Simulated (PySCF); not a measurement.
Gas-phase reaction: 2 AlH₃ + 2 C₅H₈ (cyclic) + 2 (CH₃)₃N = 2 Al(CH₃)₂NH₂ + 3 C₄H₈ (isobutene)

Energies from PySCF, thermal terms from the rigid-rotor harmonic-oscillator model, ideal gas at 1 bar. † marks an energy on the PBE0/def2-TZVP geometry and frequencies; other levels use their own. MP2 and CCSD(T) freeze the core. 6-31G* has spherical d functions here. All species are closed-shell singlets. B3LYP is the form with VWN-RPA correlation. Methyl groups turn as free rotors in Al(CH₃)₂NH₂. AlH₃, Al(CH₃)₂NH₂: computed as isolated molecules; such fragments, hydroxides, amides, oligomers or adducts are transient or little studied in the gas. MP2 isn't extrapolated to the basis-set limit; its ΔH°(298 K) is -512.9 kJ in def2-SVP and -594.2 kJ in def2-TZVPP. CCSD(T) isn't extrapolated to the basis-set limit. The harmonic model lacks anharmonicity and excited electronic states, which grow with temperature; levels with a mode under 35 cm⁻¹ are left out. Internal rotation in (CH₃)₃N, C₄H₈ (isobutene) is treated as a harmonic vibration of one conformer, which makes the entropy rough.

```json
[
 {"level": "B3LYP/6-31G*", "ΔE electronic, kJ": "-513", "ΔH°(298 K), kJ": "-490", "ΔS°(298 K), J/K": "-14", "ΔG°(1000 K), kJ": "-495"},
 {"level": "CCSD(T)/def2-SVP†", "ΔE electronic, kJ": "-516", "ΔH°(298 K), kJ": "-494", "ΔS°(298 K), J/K": "-12", "ΔG°(1000 K), kJ": "-503"},
 {"level": "M06-2X/def2-TZVP†", "ΔE electronic, kJ": "-642", "ΔH°(298 K), kJ": "-621", "ΔS°(298 K), J/K": "-12", "ΔG°(1000 K), kJ": "-629"},
 {"level": "MP2/def2-SVP†", "ΔE electronic, kJ": "-535", "ΔH°(298 K), kJ": "-513", "ΔS°(298 K), J/K": "-12", "ΔG°(1000 K), kJ": "-521"},
 {"level": "PBE/def2-TZVP†", "ΔE electronic, kJ": "-599", "ΔH°(298 K), kJ": "-577", "ΔS°(298 K), J/K": "-12", "ΔG°(1000 K), kJ": "-586"},
 {"level": "PBE0/def2-SVP†", "ΔE electronic, kJ": "-528", "ΔH°(298 K), kJ": "-506", "ΔS°(298 K), J/K": "-12", "ΔG°(1000 K), kJ": "-515"},
 {"level": "r2SCAN/def2-TZVP†", "ΔE electronic, kJ": "-633", "ΔH°(298 K), kJ": "-611", "ΔS°(298 K), J/K": "-12", "ΔG°(1000 K), kJ": "-619"},
 {"level": "LDA/def2-TZVP†", "ΔE electronic, kJ": "-562", "ΔH°(298 K), kJ": "-540", "ΔS°(298 K), J/K": "-12", "ΔG°(1000 K), kJ": "-548"},
 {"level": "ωB97M-V/def2-TZVP†", "ΔE electronic, kJ": "-603", "ΔH°(298 K), kJ": "-582", "ΔS°(298 K), J/K": "-12", "ΔG°(1000 K), kJ": "-590"},
 {"level": "ωB97X-V/def2-TZVP†", "ΔE electronic, kJ": "-566", "ΔH°(298 K), kJ": "-544", "ΔS°(298 K), J/K": "-12", "ΔG°(1000 K), kJ": "-552"}
]
```
ΔH° is lowest at M06-2X/def2-TZVP† and highest at B3LYP/6-31G*. No reference value is set beside these.
